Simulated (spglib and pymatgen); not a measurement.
Ca$_{2}$CdPd$_{2}$: one structure

```yaml
crystal:
  lattice:
    - [-2.23786, 2.95229, 4.30748]
    - [2.23786, -2.95229, 4.30748]
    - [2.23786, 2.95229, -4.30748]
  atoms:
    - { symbol: Ca, position: [0.70146, 0.20146, 0.50000] }
    - { symbol: Ca, position: [0.29854, 0.79854, 0.50000] }
    - { symbol: Cd, position: [0.00000, 0.00000, 0.00000] }
    - { symbol: Pd, position: [0.72973, 0.50000, 0.22973] }
    - { symbol: Pd, position: [0.27027, 0.50000, 0.77027] }
```

Give the reciprocal lattice vectors (with 2π) and the volume of the Brillouin zone.

rows in 1/Å:
```
0.0000  1.0641  0.7293
1.4038  0.0000  0.7293
1.4038  1.0641  0.0000
```

Zone volume 2.179 Å⁻³.

How many irreducible k-points remain of a Γ-centred 9×9×9 mesh, with time reversal?

125 of 729.

The structure is the DFT-relaxed one (GGA, GGA+U or r2SCAN) of Materials Project entry mp-1068286. By spglib and pymatgen, symprec 0.01 Å.
